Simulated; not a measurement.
## LiF/LiH: short-period superlattices

Aim: gap, minibands and decay constants of LiF/LiH superlattices of several periods. The crystals are LiF rock salt(001) and LiH rock salt(001), on a common net of side 2.857 Å (-0.7 % and +0.8 % against typed lattice constants near PBE's). Layer spacings come from each crystal relaxed along the normal on that net, and the joins take the mean spacing. The stacks are then relaxed. The first steps treat the bulk crystals alone. r2SCAN has lattice constants of its own, so the true strain differs.

Calculated with an electronic-structure code; r2SCAN DFT, plane waves, PAW files, in the first sound run; inputs show where later runs differ.

Report form: the programs' logs are mostly left out.

**1. Starting point**

Symmetry: I4/mmm, No. 139, tetragonal system. Conventional cell: a = 2.857 Å, b = 2.857 Å, c = 4.091 Å, α = 90.00°, β = 90.00°, γ = 90.00°. F has 6 Li at 2.02 to 2.05 Å nearest. Nearest to Li lie 6 F at 2.02 to 2.05 Å. Farther neighbours and most contacts between anions are not listed.

**2. Relaxing along the normal, strain -0.0073, crystal LiF rock salt(001)**

The crystal is held to the common net and relaxed along the normal.

File input.yaml:

```yaml
crystal:
  lattice:
    - [2.857, 0.0, 0.0]
    - [0.0, 2.857, 0.0]
    - [0.0, 0.0, 4.0907142966]
  atoms:
    - { symbol: F, position: [0.0, 0.0, 0.0] }
    - { symbol: Li, position: [0.5, 0.5, 0.0] }
    - { symbol: F, position: [0.5, 0.5, 0.5] }
    - { symbol: Li, position: [0.0, 0.0, 0.5] }
kpoints:
  mp_grid: { grid: [8, 8, 6] }
scf:
  occupations: { method: fixed }
  max_iter: 120
hamiltonian:
  xc: r2scan
output: {}
relax:
  f_tol: 0.01
  max_steps: 40
  cell: { fix: [a, b, angles] }
```

Started as:

```
dft run input.yaml --threads 4 --pin off --max-ram 10240MiB --backend cpu --events-out ev --progress --plain --runs-dir out
```

Wall time 16 s (4 threads of AMD EPYC 7R13 (Zen 3), shared host); peak memory 0.48 GiB; 45 s of CPU time.

Relaxation path:

| step | energy less that of the first step (eV) | largest force component (eV/Å) | pressure (GPa) | volume (Å³) |
| --- | --- | --- | --- | --- |
| 1 | 0.0000 | 0.0000 | -3.45 | 33.39 |
| 2 | -0.0052 | 0.0000 | -3.06 | 33.17 |
| 3 | -0.0150 | 0.0000 | -0.64 | 32.07 |
| 4 | -0.0155 | 0.0000 | -1.19 | 32.29 |
| 5* | -0.0145 | 0.0000 | -1.16 | 32.29 |
| 6 | -0.0145 | 0.0000 | -1.19 | 32.30 |
| 7* | -0.0145 | 0.0000 | -1.19 | 32.30 |

Relaxation steps marked * repeat the geometry before them on a plane-wave basis chosen anew for their cell, so energy and pressure can jump there.

The run keeps the 32 symmetry operations that it works with, so distortions that break them were not tested.

```csv
"conventional cell, symmetrised",before,after,change
a (Å),2.857,2.857,+0.0 %
b (Å),2.857,2.857,+0.0 %
c (Å),4.091,3.957,-3.3 %
volume (Å³/atom),8.35,8.08,-3.3 %
```

The relaxed structure:

```xyz
4
Lattice="2.8570 0.0000 0.0000 0.0000 2.8570 0.0000 0.0000 0.0000 3.9574" Properties=species:S:1:pos:R:3 pbc="T T T"
F     0.0000    0.0000    0.0000
Li    1.4285    1.4285    0.0000
F     1.4285    1.4285    1.9787
Li    0.0000    0.0000    1.9787
```

Numbers from this step:

```
free energy  : -2036.6591 eV
Fermi energy : 0.4756 eV
pressure     : -1.189 GPa
```

The cell shrank by 3.3 % in volume.

**3. Band edges, strain -0.0073, crystal LiF rock salt(001)**

The band edges of this cell are searched, off the mesh as well.

input.yaml: that of step 2 with these lines changed.

```diff
@@ -4,3 +4,3 @@
     - [0.0, 2.857, 0.0]
-    - [0.0, 0.0, 4.0907142966]
+    - [0.0, 0.0, 3.9573658664]
   atoms:
@@ -12,2 +12,3 @@
   mp_grid: { grid: [8, 8, 6] }
+  band_path: { path: [VBM, CBM], npoints: 24 }
 scf:
@@ -17,6 +18,7 @@
   xc: r2scan
-output: {}
-relax:
-  f_tol: 0.01
-  max_steps: 40
-  cell: { fix: [a, b, angles] }
+output:
+  eigenvalues: true
+checkpoint:
+  write: LiF.run
+  compress: false
+  write_wavefunctions: false
```

The job ended after 6 s (4 threads; peak memory 0.42 GiB).

Numbers from this step:

```yaml
gap_on_the_k_mesh: 10.15 eV
gap_on_path: 10.15 eV, by band count; negative where bands overlap
edge_places_on_path: 0, 0 1/A along the path
```

Levels at VBM (eV): -3.04, -1.08, -1.08, -0.05, 0.00, 0.00.

The searched edges give 10.1 eV, as on the mesh.

**4. Relaxing along the normal, strain 0.0076, crystal LiH rock salt(001)**

System of this step: LiH. The structure is tetragonal, space group I4/mmm (No. 139). The conventional cell has a = 2.857 Å, b = 2.857 Å, c = 3.989 Å, α = 90.00°, β = 90.00°, γ = 90.00°. Nearest to H lie 6 Li at 1.99 to 2.02 Å. Li has 6 H at 1.99 to 2.02 Å nearest. Farther neighbours are not listed.

File input.yaml:

```yaml
crystal:
  lattice:
    - [2.857, 0.0, 0.0]
    - [0.0, 2.857, 0.0]
    - [0.0, 0.0, 3.9887142966]
  atoms:
    - { symbol: H, position: [0.0, 0.0, 0.0] }
    - { symbol: Li, position: [0.5, 0.5, 0.0] }
    - { symbol: H, position: [0.5, 0.5, 0.5] }
    - { symbol: Li, position: [0.0, 0.0, 0.5] }
kpoints:
  mp_grid: { grid: [8, 8, 6] }
scf:
  occupations: { method: fixed }
  max_iter: 120
hamiltonian:
  xc: r2scan
output: {}
relax:
  f_tol: 0.01
  max_steps: 40
  cell: { fix: [a, b, angles] }
```

The job ended after 5.1 s (4 threads; peak memory 0.37 GiB).

The steps of the relaxation:

```csv
step,energy less that of the first step (eV),largest force component (eV/Å),pressure (GPa),volume (Å³)
1,0.0000,0.0000,-0.45,32.56
2,0.0000,0.0000,-0.49,32.59
3*,0.0000,0.0000,-0.49,32.59
```

Relaxation steps marked * repeat the geometry before them on a plane-wave basis chosen anew for their cell, so energy and pressure can jump there.

Forces are held to the 32 operations that the run works with; a distortion that breaks them can't arise in this run.

| conventional cell, symmetrised | before | after | change |
| --- | --- | --- | --- |
| a (Å) | 2.857 | 2.857 | +0.0 % |
| b (Å) | 2.857 | 2.857 | +0.0 % |
| c (Å) | 3.989 | 3.993 | +0.1 % |
| volume (Å³/atom) | 8.14 | 8.15 | +0.1 % |

The relaxed structure:

```xyz
4
Lattice="2.8570 0.0000 0.0000 0.0000 2.8570 0.0000 0.0000 0.0000 3.9928" Properties=species:S:1:pos:R:3 pbc="T T T"
H     0.0000    0.0000    0.0000
Li    1.4285    1.4285    0.0000
H     1.4285    1.4285    1.9964
Li    0.0000    0.0000    1.9964
```

Numbers from this step:

```yaml
free_energy: -444.0307 eV
fermi_energy: 0.4420 eV
pressure: -0.4882 GPa
```

**5. The bulk crystal and its band edges, strain 0.0076, crystal LiH rock salt(001)**

The band edges of the next crystal.

input.yaml: that of step 4 with these lines changed.

```diff
@@ -4,3 +4,3 @@
     - [0.0, 2.857, 0.0]
-    - [0.0, 0.0, 3.9887142966]
+    - [0.0, 0.0, 3.9927591338]
   atoms:
@@ -12,2 +12,3 @@
   mp_grid: { grid: [8, 8, 6] }
+  band_path: { path: [VBM, CBM], npoints: 24 }
 scf:
@@ -17,6 +18,7 @@
   xc: r2scan
-output: {}
-relax:
-  f_tol: 0.01
-  max_steps: 40
-  cell: { fix: [a, b, angles] }
+output:
+  eigenvalues: true
+checkpoint:
+  write: LiH.run
+  compress: false
+  write_wavefunctions: false
```

It took 4.3 s on 4 threads; peak memory 0.35 GiB; 12 s of CPU time.

This step gave:

| Property | Result |
| --- | --- |
| Fermi energy | 0.4421 eV |
| gap on the k-mesh | 3.523 eV |
| gap on path | 3.523 eV, by band count; negative where bands overlap |
| edge places on path | 0, 1.555 1/A along the path |

The electronic bands at the labelled points (eV, zero at the Fermi level (highest filled level under fixed occupations); v1 is the highest filled band, c1 the lowest empty one):

| point | v2 | v1 | c1 | c2 | c3 |
| --- | --- | --- | --- | --- | --- |
| VBM | -5.54 | 0.00 | 3.69 | 11.47 | 11.47 |
| halfway | -3.95 | -0.25 | 5.86 | 6.02 | 11.06 |
| CBM | -0.09 | -0.09 | 3.52 | 3.52 | 11.62 |

The searched edges give 3.52 eV, as on the mesh.

**6. Relaxing the interfaces, stack LiF 1 / LiH 1, atomic layers of each crystal 1×1**

System of this step: LiF (1) / LiH (1). The cell holds 4 atoms: 1 F, 2 Li and 1 H. Its edges and angles: a = 2.857 Å, b = 2.857 Å, c = 3.975 Å, α = 90.0°, β = 90.0°, γ = 90.0°. Regions: 0: LiF, 2 atoms (1 F and 1 Li); 1: LiH, 2 atoms (1 H and 1 Li). The structure's axis is c.

The stack is relaxed at a fixed cell, since the spacings at the joins were only estimated. The total length stays as laid.

File input.yaml:

```yaml
crystal:
  lattice:
    - [2.857, 0.0, 0.0]
    - [0.0, 2.857, 0.0]
    - [0.0, 0.0, 3.9750625001]
  atoms:
    - { symbol: F, position: [0.0, 0.0, 0.0] }
    - { symbol: Li, position: [0.5, 0.5, 0.0] }
    - { symbol: H, position: [0.5, 0.5, 0.5] }
    - { symbol: Li, position: [0.0, 0.0, 0.5] }
kpoints:
  mp_grid: { grid: [8, 8, 6] }
scf:
  occupations: { method: fixed }
  max_iter: 120
hamiltonian:
  xc: r2scan
output:
  eigenvalues: false
  forces: true
relax:
  f_tol: 0.02
  max_steps: 40
```

Wall time 4 s (4 threads); peak memory 0.43 GiB; 11 s of CPU time.

The forces vanish from the start, and no atom moves.

Numbers from this step:

| Quantity | Value |
| --- | --- |
| free energy | -1240.2580 eV |
| Fermi energy | 2.349 eV |

The largest force component on a free atom ends at 1.9e-30 eV/Å.

**7. Band edges of the superlattice, atomic layers of each crystal 1×1, k-mesh 8×8×6**

The band edges of this cell are searched, off the mesh as well. The next step's energy window follows from its gap.

input.yaml, the sections that differ from step 6:

```yaml
kpoints:
  mp_grid: { grid: [8, 8, 6] }
  band_path: { path: [VBM, CBM], npoints: 24 }
output:
  eigenvalues: true
  write_potential: true
  write_density: true
  volumetric_format: npy
  elf: true
# crystal, scf, hamiltonian: as in step 6
# relax: removed
```

The job ended after 5.7 s (4 threads; peak memory 0.4 GiB; 16 s of CPU time).

This step gave:

```
gap on the k-mesh   : 5.281 eV
gap on path         : 5.281 eV, by band count; negative where bands overlap
edge places on path : 0, 1.744 1/A along the path
```

The electronic bands at the labelled points (eV, zero at the Fermi level (highest filled level under fixed occupations); v1 is the highest filled band, c1 the lowest empty one):

```csv
point,v4,v3,v2,v1,c1,c2
VBM,-6.04,-6.04,-4.95,0.00,6.47,6.47
halfway,-5.44,-5.26,-5.13,-1.80,7.87,8.23
CBM,-6.32,-4.44,-4.44,-1.89,5.28,13.62
```

ELF in the ca plane at fractional y = 0.000, with atoms of F and Li within 0.2 Å of it. It is the smooth field of the valence electrons, not physical close to the nuclei.

Values in units of 1e-1, 10 rows by 14 columns, each cell a mean:
```
6.4 7.6 7.8 5.5 1.0 2.6 8.4 9.3 7.2 1.0 2.0 6.6 8.0 7.2
8.0 8.0 7.1 4.3 0.8 0.6 3.2 4.8 2.4 0.3 1.5 5.4 7.6 8.0
6.9 6.4 4.4 1.8 0.4 0.2 0.1 0.1 0.2 0.2 0.6 2.5 5.3 6.6
3.2 2.7 1.5 0.6 0.3 0.4 0.6 0.6 0.5 0.4 0.3 0.7 1.9 2.9
0.1 0.2 0.3 0.2 0.4 0.7 0.9 1.0 0.9 0.6 0.3 0.2 0.3 0.2
1.4 1.2 0.6 0.3 0.3 0.6 0.8 0.8 0.8 0.5 0.3 0.4 0.8 1.3
6.3 5.6 3.6 1.3 0.4 0.2 0.2 0.2 0.2 0.2 0.5 1.9 4.4 5.9
8.0 7.7 6.3 3.3 0.6 0.2 0.9 1.8 0.6 0.2 1.1 4.3 7.0 7.8
7.0 7.8 7.7 5.3 1.0 1.9 7.6 9.1 6.2 0.7 1.9 6.4 8.0 7.6
4.8 7.0 7.9 5.8 1.1 3.6 9.3 9.8 8.5 1.5 2.1 6.9 8.0 6.4
```
Columns run along c (4.0 Å), rows up along a (2.9 Å). Atoms in or near the plane, at fractional coordinates: F at (0.00, 0.00), Li at (0.50, 0.00).

Electrostatic potential energy in the ca plane at fractional y = 0.000, with atoms of F and Li within 0.2 Å of it. With pseudopotentials it is smooth inside the atoms' cores, unlike the true potential.

Ten even steps from '_' (-38 eV) to '@' (6 eV), each cell a mean:
```
__..**@@%%++--::--##@@@@==__
::==%%@@@@##++++**%%@@@@##==
@@@@@@@@@@@@%%%%@@@@@@@@@@@@
@@@@@@@@@@@@@@@@@@@@@@@@@@@@
@@@@@@@@@@@@@@@@@@@@@@@@@@@@
@@@@@@@@@@@@@@@@@@@@@@@@@@@@
@@@@@@@@@@@@@@@@@@@@@@@@@@@@
++##@@@@@@%%##**##@@@@@@@@**
__..##@@%%**--::==##@@@@++__
____++@@%%++::__::**@@%%::__
```
Columns run along c (4.0 Å; values clipped at the 3rd and 97th percentile), rows up along a (2.9 Å). Atoms in or near the plane, at fractional coordinates: F at (0.00, 0.00), Li at (0.50, 0.00).

Valence density in the ca plane at fractional y = 0.000, with atoms of F and Li within 0.2 Å of it. It is the smooth field of the valence electrons, not physical close to the nuclei.

Ten steps, logarithmic in the rise over the least value, from '0' (0 e/Å³) to '9' (13 e/Å³), each cell a mean:
```
98521378621368
76420134301246
33200000000123
11000000000011
00000000000000
10000000000000
32100000000122
55310012100235
87521367521368
98631489731479
```
Columns run along c (4.0 Å), rows up along a (2.9 Å). Atoms in or near the plane, at fractional coordinates: F at (0.00, 0.00), Li at (0.50, 0.00).

The searched edges give 5.28 eV, as on the mesh.

**8. Minibands and complex bands along the stacking, atomic layers of each crystal 1×1, k-mesh 8×8×6**

This step: r2SCAN DFT, plane waves, PAW files; complex bands by layer matching along the plane's normal.

The whole cell is now the period, so open channels are minibands and Im kz is the decay through the stack.

input.yaml, the sections that differ from step 7:

```yaml
kpoints:
  mp_grid: { grid: [8, 8, 6] }
output:
  eigenvalues: true
  transmission:
    leads: [[0, 0]]
    kpoints: [[0.0, 0.0], [-0.5, -0.5]]
    e_range: [-1.5, 6.78]
    de: 0.12
# crystal, scf, hamiltonian: as in step 7
```

It took 6.7 s on 4 threads; peak memory 0.46 GiB; 22 s of CPU time.

This step gave:

```
decay constant at the filling level, zone centre          : 0.4683 Å⁻¹
decay constant at the filling level, slowest listed point : 0.4683 Å⁻¹
```

Lower lead, k parallel (0, 0); values up to 1.5 1/Å, a degenerate pair printed once or twice; energies at which all values exceed this have no row. Im kz of the slowest decaying states against energy, zero at the highest filled level on the SCF mesh:

```csv
energy (eV),decay 1 (Å⁻¹),decay 2 (Å⁻¹),decay 3 (Å⁻¹)
-1.50,0.248,1.40,-
-1.26,0.305,1.41,-
-0.90,0.365,1.41,-
-0.66,0.395,1.42,-
-0.30,0.429,1.42,-
-0.06,0.447,1.42,-
0.18,0.461,1.42,-
0.54,0.477,1.42,-
0.78,0.485,1.42,-
1.02,0.490,1.42,-
1.38,0.494,1.42,-
1.62,0.494,1.41,-
1.98,0.490,1.41,-
2.22,0.485,1.40,-
2.46,0.478,1.40,-
2.82,0.463,1.39,-
3.06,0.45,1.38,-
3.30,0.435,1.38,-
3.66,0.406,1.37,-
3.90,0.383,1.36,-
4.26,0.339,1.35,-
4.50,0.302,1.34,-
4.74,0.256,1.33,-
5.10,0.152,1.32,-
5.34,1.31,-,-
5.58,1.30,1.49,1.49
5.94,1.29,1.46,1.47
6.18,1.28,1.44,1.46
6.54,1.26,1.40,1.45
6.78,1.25,1.38,1.44
```

Lower lead, k parallel (-0.5, -0.5); values up to 1.5 1/Å, a degenerate pair printed once or twice; energies at which all values exceed this have no row. The Im kz of the slowest decaying states by energy, zero at the highest filled level on the SCF mesh:

```
energy (eV)  decay 1 (Å⁻¹)  decay 2 (Å⁻¹)  decay 3 (Å⁻¹)
     -1.500          0.875          0.967           1.02
     -1.020          0.746          0.989           1.01
     -0.540          0.532          0.997           1.01
     -0.060          0.980           1.02              -
      0.540          0.589          0.953           1.03
      1.020          0.706          0.929           1.04
      1.500          0.772          0.901           1.04
      1.980          0.813          0.869           1.05
      2.460          0.833          0.840           1.05
      2.940          0.792          0.858           1.05
      3.540          0.731          0.870           1.05
      4.020          0.672          0.873           1.04
      4.500          0.598          0.873           1.04
      4.980          0.501          0.869           1.03
      5.460          0.347          0.861           1.03
      5.940          0.850           1.02              -
      6.540          0.157          0.832           1.01
```

At the listed wavevectors the last open channel is at -0.06 eV and the next at +5.34 eV on the grid. At +2.70 eV, the grid energy nearest the filling level (the middle of the gap on the SCF mesh), the slowest state at the listed wavevectors decays with κ = 0.468 Å⁻¹, its amplitude falling by e over 2.1 Å.

**9. Relaxation, stack LiF 1 / LiH 2, atomic layers of each crystal 1×2**

This step: r2SCAN DFT, plane waves, PAW files.

System of this step: LiF (1) / LiH (2). The cell holds 6 atoms: 1 F, 3 Li and 2 H. Its edges and angles: a = 2.857 Å, b = 2.857 Å, c = 6.304 Å, α = 76.9°, β = 76.9°, γ = 90.0°. Regions: 0: LiF, 2 atoms (1 F and 1 Li); 1: LiH, 4 atoms (2 H and 2 Li). The structure's axis is c.

File input.yaml:

```yaml
crystal:
  lattice:
    - [2.857, 0.0, 0.0]
    - [0.0, 2.857, 0.0]
    - [1.4285, 1.4285, 5.971442067]
  atoms:
    - { symbol: F, position: [0.0, 0.0, 0.0] }
    - { symbol: Li, position: [0.5, 0.5, 0.0] }
    - { symbol: H, position: [0.3335802954, 0.3335802954, 0.3328394093] }
    - { symbol: Li, position: [-0.1664197046, -0.1664197046, 0.3328394093] }
    - { symbol: H, position: [-0.3335802954, -0.3335802954, 0.6671605907] }
    - { symbol: Li, position: [0.1664197046, 0.1664197046, 0.6671605907] }
kpoints:
  mp_grid: { grid: [8, 8, 4] }
scf:
  occupations: { method: fixed }
  max_iter: 120
hamiltonian:
  xc: r2scan
output:
  eigenvalues: false
  forces: true
relax:
  f_tol: 0.02
  max_steps: 40
```

Elapsed: 14 s, on 4 threads; peak memory 0.55 GiB; 43 s of CPU time.

Step by step:

```
step  energy less that of the first step (eV)  largest force component (eV/Å)
   1                                   0.0000                          0.0821
   2                                   0.0007                          0.0955
   3                                  -0.0015                          0.0043
```

Relaxation step 2 was tried and not accepted.

The atoms that moved most (Å):

```
atom     dx     dy      dz  length
  H3  0.000  0.000   0.019   0.019
  H5  0.000  0.000  -0.019   0.019
```

Final coordinates:

```xyz
6
Lattice="2.8570 0.0000 0.0000 0.0000 2.8570 0.0000 1.4285 1.4285 5.9714" Properties=species:S:1:pos:R:3 pbc="T T T"
F     0.0000    0.0000    0.0000
Li    1.4285    1.4285    0.0000
H     1.4285    1.4285    2.0061
Li    0.0000    0.0000    1.9920
H     0.0000    0.0000    3.9653
Li    1.4285    1.4285    3.9794
```

This step gave:

```
free energy  : -1462.2728 eV
Fermi energy : 1.647 eV
```

The largest force component on a free atom ends at 0.0043 eV/Å.

**10. Band edges of the superlattice, atomic layers of each crystal 1×2, k-mesh 8×8×4**

Another period, with its own band edges.

File input.yaml:

```yaml
crystal:
  lattice:
    - [2.857, 0.0, 0.0]
    - [0.0, 2.857, 0.0]
    - [1.4285, 1.4285, 5.971442067]
  atoms:
    - { symbol: F, position: [0.0, 0.0, 0.0] }
    - { symbol: Li, position: [0.5, 0.5, 0.0] }
    - { symbol: H, position: [0.3320245506, 0.3320245506, 0.3359505186] }
    - { symbol: Li, position: [-0.1667955445, -0.1667955445, 0.3335906765] }
    - { symbol: H, position: [-0.3320245506, -0.3320245506, 0.6640494814] }
    - { symbol: Li, position: [0.1667955445, 0.1667955445, 0.6664093235] }
kpoints:
  mp_grid: { grid: [8, 8, 4] }
  band_path: { path: [VBM, CBM], npoints: 24 }
scf:
  occupations: { method: fixed }
  max_iter: 120
hamiltonian:
  xc: r2scan
output:
  eigenvalues: true
  write_potential: true
  write_density: true
  volumetric_format: npy
```

Elapsed: 11 s, on 4 threads; peak memory 0.5 GiB; 36 s of CPU time.

Numbers from this step:

* Fermi energy: 1.646 eV
* gap on the k-mesh: 4.661 eV
* gap on path: 4.661 eV, by band count; negative where bands overlap
* edge places on path: 0, 3.209 1/A along the path

The electronic bands at the labelled points (eV, zero at the Fermi level (highest filled level under fixed occupations); v1 is the highest filled band, c1 the lowest empty one):

```
  point     v4     v3     v2     v1    c1    c2     c3     c4
    VBM  -6.01  -4.85  -0.11   0.00  4.79  4.79   7.94   7.94
halfway  -4.46  -4.46  -3.96  -1.88  6.00  9.11  12.62  12.62
    CBM  -6.00  -4.85  -0.11   0.00  4.66  4.93   7.72   8.15
```

The searched edges give 4.66 eV, as on the mesh.

(Part 1 of 2 ends here.)

[Logs are printed without paths, hosts, clocks, repeated set-up lines and the standing remarks that a program may print on its own settings, such as how far it seeks lower states.]

[Hosts, paths, dates, database ids (printed as entryN), source tags and the programs' standing remarks are cut or masked in the printed files.]
